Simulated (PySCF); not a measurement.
C₇H₁₀OSi, SMILES C=CC[SiH2]c1ccco1, singlet (GFN2-xTB optimised geometry):

```
19

C     -1.871    -3.611     1.172
C     -1.570    -2.886     0.109
C     -0.591    -1.768     0.095
Si    -1.489    -0.084     0.003
C     -0.182     1.258     0.000
C      1.188     1.258     0.000
C      1.599     2.609     0.000
C      0.451     3.341     0.000
O     -0.623     2.541     0.000
H     -1.390    -3.445     2.122
H     -2.602    -4.400     1.139
H     -2.071    -3.073    -0.832
H      0.068    -1.871    -0.768
H      0.028    -1.808     0.992
H     -2.281     0.003    -1.232
H     -2.368     0.083     1.165
H      1.821     0.394     0.001
H      2.602     2.983     0.000
H      0.277     4.400     0.000
```

Level of theory: PBE/def2-SVP (PySCF).

**Question.** What are the frontier orbital energies and the dipole moment?

**Answer.** HOMO-2 -6.87 eV, HOMO-1 -6.00 eV, HOMO -5.58 eV, LUMO -0.91 eV, LUMO+1 -0.59 eV; dipole moment 1.08 D.

Meta-Löwdin charges at PBE/def2-SVP: C1 -0.25, C2 -0.08, C3 -0.40, Si4 0.59, C5 -0.08, C6 -0.16, C7 -0.17, C8 0.04, O9 -0.20, H10 0.10, H11 0.11, H12 0.10, H13 0.12, H14 0.11, H15 -0.09, H16 -0.09, H17 0.12, H18 0.12, H19 0.12.
